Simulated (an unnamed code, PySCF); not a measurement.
Isomers of CH6FNSi: 1 is C[SiH](N)F, 2 is CN[SiH2]F; one conformer of each (the lowest of an xTB search), B3LYP-D3(BJ)/def2-TZVP minima.
Isomer 1 (charge 0, multiplicity 1, Z-matrix in Å and degrees):
```
Si
F 1 1.6161
N 1 1.7050 2 113.27
H 3 1.0074 1 121.58 2 -74.92
H 3 1.0077 4 111.41 1 -154.86
H 1 1.4764 2 105.11 3 -117.06
C 1 1.8567 6 114.35 2 116.69
H 7 1.0913 1 110.89 6 57.38
H 7 1.0914 8 108.42 1 121.87
H 7 1.0929 8 108.11 9 116.38
```
Isomer 2 (charge 0, multiplicity 1):
```xyz
10

C     -1.4131     0.0864     0.0368
N     -0.1298    -0.6009     0.1116
Si     1.3952     0.1364     0.0142
F      1.8308     0.5858    -1.4723
H     -1.2765     1.1372     0.2966
H     -1.8571     0.0466    -0.9628
H     -2.1258    -0.3373     0.7481
H     -0.1946    -1.5973    -0.0291
H      1.3666     1.3859     0.7983
H      2.4043    -0.8428     0.4587
```

No zero-point or thermal terms.

Codes used: the unnamed code with Gaussian orbitals; PySCF for the dispersion terms. Values without a source in brackets are computed.

### Question
Estimate the electronic energy of isomer 2 less that of isomer 1 that B3LYP-D4/def2-TZVPP returns for this input.

### Answer
0.90 eV
